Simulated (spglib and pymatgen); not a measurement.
```cif
data_Nd2S12Y6
_chemical_formula_sum 'Nd2 Y6 S12'
_space_group_name_H-M_alt 'P21/m'
_space_group_IT_number 11
_space_group_name_Hall '-P 2yb'
_cell_length_a 11.07743
_cell_length_b 3.98995
_cell_length_c 11.35411
_cell_angle_alpha 90.000
_cell_angle_beta 108.761
_cell_angle_gamma 90.000
loop_
_atom_site_label
_atom_site_type_symbol
_atom_site_symmetry_multiplicity
_atom_site_Wyckoff_symbol
_atom_site_fract_x
_atom_site_fract_y
_atom_site_fract_z
_atom_site_occupancy
Nd1 Nd 2 e 0.54840 0.75000 0.19390 1
Y1 Y 2 e 0.18060 0.75000 0.00210 1
Y2 Y 2 e 0.06020 0.25000 0.66740 1
Y3 Y 2 e 0.33870 0.25000 0.41370 1
S1 S 2 e 0.02210 0.25000 0.88800 1
S2 S 2 e 0.30520 0.75000 0.25110 1
S3 S 2 e 0.10480 0.25000 0.44080 1
S4 S 2 e 0.58210 0.25000 0.40540 1
S5 S 2 e 0.76330 0.25000 0.22710 1
S6 S 2 e 0.38340 0.25000 0.03690 1
```

**Question.** Decompose the zone-centre vibrations into irreducible representations and say which are IR or Raman active.

**Answer.** Point group 2/m, 20 atoms in the primitive cell, 60 modes. Γ = 20Ag + 10Bg + 10Au + 20Bu. Acoustic: Au + 2Bu. IR active: 9Au + 18Bu. Raman active: 20Ag + 10Bg. Silent: none. (Labels as in phonopy's character tables, standard setting.)

**Question.** State what symmetry allows for the dielectric, piezoelectric and elastic tensors.

**Answer.** 
| Item | Value |
|---|---|
| Point group | 2/m |
| Centre of inversion | yes |
| Chiral (Sohncke) group | no |
| Spontaneous polarisation | forbidden |
| Dielectric tensor | 4 independent; non-zero ε11, ε22, ε33, ε13 |
| Piezoelectric tensor | all zero |
| Elastic tensor | 13 independent; non-zero C11, C12, C13, C15, C22, C23, C25, C33, C35, C44, C46, C55, C66 |

(Cartesian frame: b along y, a along x; Voigt indices.)

The structure is the DFT-relaxed one (GGA, GGA+U or r2SCAN) of Materials Project entry mp-1188689. Analysis: spglib and pymatgen, 0.01 Å.
